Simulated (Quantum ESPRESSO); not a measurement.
**TaCrB4: parallel moments in the primitive cell**

Does TaCrB4 keep a moment from a parallel start?

Method: PBE; plane waves with GBRV 1.5 PBE potentials, no spin-orbit coupling, in Quantum ESPRESSO 7.5.

Report form: the programs' logs are mostly left out.

### 1. The structure

Symmetry: P6/mmm, No. 191, hexagonal system. The conventional cell has a = 3.069 Å, b = 3.069 Å, c = 6.208 Å, α = 90.00°, β = 90.00°, γ = 120.00°. Nearest to Ta lie 12 B at 2.42 Å. Cr has 12 B at 2.29 Å nearest. Nearest to B lie 3 B at 1.77 Å and 3 Cr at 2.29 Å and 3 Ta at 2.42 Å. Farther neighbours are not listed.

The cell comes from Materials Project 2023-11-01, a database of computed structures, and need not be the stable phase.

### 2. Start 1: ferro +

The signs are those of the starting moments on the seeded atoms, the atoms that are given a moment.

The input, pw.in:

```
&CONTROL
  calculation = 'scf'
  prefix = 'pwscf'
  outdir = './tmp'
  pseudo_dir = './pseudo'
  disk_io = 'nowf'
/
&SYSTEM
  ibrav = 0
  nat = 6
  ntyp = 3
  ecutwfc = 40
  ecutrho = 280
  nbnd = 30
  occupations = 'smearing'
  smearing = 'fd'
  degauss = 0.00999582
  nspin = 2
  starting_magnetization(1) = 0
  starting_magnetization(2) = 0.1786
  starting_magnetization(3) = 0
/
&ELECTRONS
  conv_thr = 1.2d-08
  electron_maxstep = 150
  mixing_beta = 0.3
/
ATOMIC_SPECIES
Ta    180.9479 ta_pbe_v1.uspp.F.UPF
Cr     51.9961 cr_pbe_v1.5.uspp.F.UPF
B      10.8100 b_pbe_v1.4.uspp.F.UPF
CELL_PARAMETERS angstrom
   3.0688005373    0.0000000000    0.0000000000
  -1.5344002687    2.6576592245    0.0000000000
   0.0000000000    0.0000000000    6.2077670000
ATOMIC_POSITIONS crystal
Ta      0.0000000000    0.0000000000    0.5000000000
Cr      0.0000000000    0.0000000000    0.0000000000
B       0.3333333300    0.6666666700    0.7665540000
B       0.3333333300    0.6666666700    0.2334460000
B       0.6666666700    0.3333333300    0.7665540000
B       0.6666666700    0.3333333300    0.2334460000
K_POINTS automatic
10 10 6 0 0 0
```

The run is started by

```sh
$ OMP_NUM_THREADS=1 mpirun -n 2 pw.x -nk 2 -in pw.in > pw.out
```

Wall time 47 s (2 MPI ranks of Intel Xeon Platinum 8488C (Sapphire Rapids), shared host); peak memory 0.36 GiB; 94 s of CPU time.

Spin moment in the atom's sphere by atom:

| atom | spin moment in the atom's sphere (μB) |
| --- | --- |
| Ta1 | -0.02 |
| Cr2 | 1.62 |
| B3 | 0.00 |
| B4 | 0.00 |
| B5 | 0.00 |
| B6 | 0.00 |

Numbers from this step:

```yaml
smearing_term_ts: 0.1600 eV
magnetization: 1.74 μB
absolute_magnetization: 1.987 μB
final_state: ferromagnetic
```

Spin density in the ac plane at fractional y = 0.000, with atoms of Ta and Cr within 0.2 Å of it.

Ten even steps from '0' (0.0 e/Å³) to '9' (2.2 e/Å³), each cell a mean:
```
9642100000001246
6410000000000014
2100000000000001
0000000000000000
0000000000000000
0000000000000000
0000000000000000
0000000000000000
0000000000000000
0000000000000000
0000000000000000
0000000000000000
0000000000000000
0000000000000000
0000000000000000
0000000000000000
0000000000000000
0000000000000000
0000000000000000
0000000000000000
1100000000000001
5310000000000013
9631000000000136
8973100000001379
```
Columns run along a (3.1 Å), rows up along c (6.2 Å). Atoms in or near the plane, at fractional coordinates: Ta at (0.00, 0.50), Cr at (0.00, 0.00).

Valence density in the ac plane at fractional y = 0.000, with atoms of Ta and Cr within 0.2 Å of it. It is the smooth field of the valence electrons, not physical close to the nuclei.

Values in e/Å³, 24 rows by 16 columns, each cell a mean:
```
12 14  9  3  1  0  0  0  0  0  0  0  1  3  9 14
 9  7  4  1  1  0  0  0  0  0  0  0  1  1  4  7
 2  2  1  1  0  0  0  0  0  0  0  0  0  1  1  2
 0  0  0  0  0  0  1  1  1  1  1  0  0  0  0  0
 0  0  0  0  0  0  1  1  1  1  1  0  0  0  0  0
 0  0  0  0  0  0  1  1  1  1  1  0  0  0  0  0
 0  0  0  0  0  0  1  1  1  1  1  0  0  0  0  0
 0  0  0  0  0  0  0  1  1  1  0  0  0  0  0  0
 1  1  1  1  0  0  0  0  0  0  0  0  0  1  1  1
 4  4  3  2  1  0  0  0  0  0  0  0  1  2  3  4
 2  4  5  3  1  1  0  0  0  0  0  1  1  3  5  4
-5  0  5  4  2  1  0  0  0  0  0  1  2  4  5  0
 0  3  5  4  1  1  0  0  0  0  0  1  1  4  5  3
 5  5  4  2  1  0  0  0  0  0  0  0  1  2  4  5
 2  2  1  1  1  0  0  0  0  0  0  0  1  1  1  2
 1  1  0  0  0  0  0  0  1  0  0  0  0  0  0  1
 0  0  0  0  0  0  1  1  1  1  1  0  0  0  0  0
 0  0  0  0  0  0  1  1  1  1  1  0  0  0  0  0
 0  0  0  0  0  0  1  1  1  1  1  0  0  0  0  0
 0  0  0  0  0  0  1  1  1  1  1  0  0  0  0  0
 1  1  1  0  0  0  0  0  0  0  0  0  0  0  1  1
 7  5  3  1  1  0  0  0  0  0  0  0  1  1  3  5
12 13  8  3  1  0  0  0  0  0  0  0  1  3  8 13
 1 13 13  4  1  0  0  0  0  0  0  0  1  4 13 13
```
Columns run along a (3.1 Å), rows up along c (6.2 Å). Atoms in or near the plane, at fractional coordinates: Ta at (0.00, 0.50), Cr at (0.00, 0.00).

### 3. Run 2 (no spin polarisation)

Changes to pw.in since step 2:

```diff
@@ -13,3 +13,3 @@
   ecutrho = 280
-  nbnd = 30
+  nbnd = 29
   occupations = 'smearing'
@@ -17,6 +17,2 @@
   degauss = 0.00999582
-  nspin = 2
-  starting_magnetization(1) = 0
-  starting_magnetization(2) = 0.1786
-  starting_magnetization(3) = 0
 /
```

It took 24 s on 2 MPI ranks; peak memory 0.27 GiB; 47 s of CPU time.

This step gave:

```yaml
smearing_term_ts: 0.2107 eV
final_state: non-magnetic (no spin polarisation)
```

### 4. The states side by side

An order is kept where moments of 0.15 μB or more survive with the typed signs; meshes match where a doubled cell samples the same k points as the first cell.

Orders:

| start | final state | typed order kept | energy over the lowest (meV a seeded atom) | largest site moment (μB) | net moment (μB a cell of the first run) | mesh matched | CPU time (s) |
| --- | --- | --- | --- | --- | --- | --- | --- |
| ferro + | ferromagnetic | yes | 0 | 1.624 | 1.74 | yes | 94.01 |
| no spin polarisation | non-magnetic | - | 102 | 0 | 0 | yes | 46.9 |

### 5. The lowest state again, with its states saved

Changes to pw.in since step 3:

```diff
@@ -5,3 +5,3 @@
   pseudo_dir = './pseudo'
-  disk_io = 'nowf'
+  disk_io = 'low'
 /
@@ -9,2 +9,3 @@
   ibrav = 0
+  celldm(1) = 8
   nat = 6
@@ -13,3 +14,3 @@
   ecutrho = 280
-  nbnd = 29
+  nbnd = 34
   occupations = 'smearing'
@@ -17,2 +18,6 @@
   degauss = 0.00999582
+  nspin = 2
+  starting_magnetization(1) = 0
+  starting_magnetization(2) = 0.1786
+  starting_magnetization(3) = 0
 /
@@ -27,6 +32,6 @@
 B      10.8100 b_pbe_v1.4.uspp.F.UPF
-CELL_PARAMETERS angstrom
-   3.0688005373    0.0000000000    0.0000000000
-  -1.5344002687    2.6576592245    0.0000000000
-   0.0000000000    0.0000000000    6.2077670000
+CELL_PARAMETERS alat
+   0.7248990683252    0.0000000000000    0.0000000000000
+  -0.3624495341744    0.6277810083613    0.0000000000000
+   0.0000000000000    0.0000000000000    1.4663724344362
 ATOMIC_POSITIONS crystal
```

The job ended after 48 s (2 MPI ranks; peak memory 0.4 GiB; 95 s of CPU time).

Numbers from this step:

```
smearing term TS       : 0.1600 eV
magnetization          : 1.74 μB
absolute magnetization : 1.987 μB
final state            : ferromagnetic
largest moment         : 1.624 μB
```

### 6. Projections on atomic orbitals

projwfc.x projects the saved states on orthogonalised atomic orbitals of the pseudopotential files.

The job ended after 2.5 s (2 MPI ranks; peak memory 0.14 GiB; 5.2 s of CPU time).

| atom | moment in the sphere (μB) | Löwdin moment (μB) | Löwdin charge (e) |
| --- | --- | --- | --- |
| Ta1 | -0.020 | -0.038 | 12.947 |
| Cr2 | 1.624 | 1.837 | 12.891 |
| B3 | -0.004 | -0.018 | 3.264 |
| B4 | -0.004 | -0.018 | 3.264 |
| B5 | -0.004 | -0.018 | 3.264 |
| B6 | -0.004 | -0.018 | 3.264 |

### 7. Outcome

```yaml
state_found: ferromagnetic (from ferro +)
largest_site_moment: 1.62 μB
state_without_moments: 102 meV a seeded atom higher
```

What this shows: The largest moment reads 1.62 μB in the sphere and 1.84 μB by Löwdin projection; a site moment hangs on how space is shared out. No opposed start was run, so this says nothing of the order that the crystal takes. Energies are free energies at an electronic temperature of 1580 K, which lowers moments and differences where the moments are itinerant.

[Logs and program files are shortened in this print: banners, set-up blocks, solver, clock and traceback lines can be left out without a mark of their own.]

[Logs are printed without paths, hosts, clocks, repeated set-up lines and the standing remarks that a program may print on its own settings, such as how far it seeks lower states.]

[Hosts, paths, dates, database ids (printed as entryN), source tags and the programs' standing remarks are cut or masked in the printed files.]

[Where a cell is said to come from a database of computed structures, the database is the Materials Project.]
